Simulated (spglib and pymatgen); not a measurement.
An unreduced description of a crystal follows.

```cif
data_Dy4O12Rh4
_chemical_formula_sum 'Dy4 O12 Rh4'
_space_group_name_H-M_alt 'P 1'
_space_group_IT_number 1
_cell_length_a 9.19712
_cell_length_b 10.84981
_cell_length_c 5.21848
_cell_angle_alpha 61.251
_cell_angle_beta 55.431
_cell_angle_gamma 32.040
loop_
_space_group_symop_operation_xyz
  'x, y, z'
loop_
_atom_site_label
_atom_site_type_symbol
_atom_site_fract_x
_atom_site_fract_y
_atom_site_fract_z
_atom_site_occupancy
Dy1 Dy 0.14384 0.87214 0.84146 1
Dy2 Dy 0.64384 0.37214 0.28180 1
Dy3 Dy 0.97610 0.53988 0.84146 1
Dy4 Dy 0.47610 0.03988 0.28180 1
O1 O 0.68138 0.14593 0.17644 1
O2 O 0.06122 0.26609 0.17644 1
O3 O 0.00893 0.00705 0.44447 1
O4 O 0.18138 0.64593 0.32416 1
O5 O 0.61101 0.90497 0.67879 1
O6 O 0.55872 0.64593 0.94682 1
O7 O 0.56122 0.76609 0.32416 1
O8 O 0.43856 0.26609 0.79910 1
O9 O 0.93856 0.76609 0.94682 1
O10 O 0.50893 0.50705 0.67879 1
O11 O 0.11101 0.40497 0.44447 1
O12 O 0.05872 0.14593 0.79910 1
Rh1 Rh 0.80997 0.45601 0.56163 1
Rh2 Rh 0.80997 0.95601 0.56163 1
Rh3 Rh 0.30997 0.45601 0.06163 1
Rh4 Rh 0.30997 0.95601 0.06163 1
```

Problem. Reduce this cell to its standard setting and name the space group.

Solution. Orthorhombic, point group mmm, Pearson symbol oP20; the primitive cell holds 20 atoms. Sites, in one of the equivalent choices of origin:

Space group Pnma (No. 62); a = 5.756 Å, b = 7.573 Å, c = 5.218 Å, α = 90.00°, β = 90.00°, γ = 90.00°

```tsv
atom	site	symmetry	x	y	z
Dy	4c	.m.	0.4161	0.2500	0.0298
Rh	4a	-1	0.0000	0.0000	0.0000
O	8d	1	0.1899	0.0613	0.3239
O	4c	.m.	0.0510	0.2500	0.8672
```

Structure: Materials Project mp-1212884, relaxed with DFT. Worked out with spglib and pymatgen to 0.01 Å.
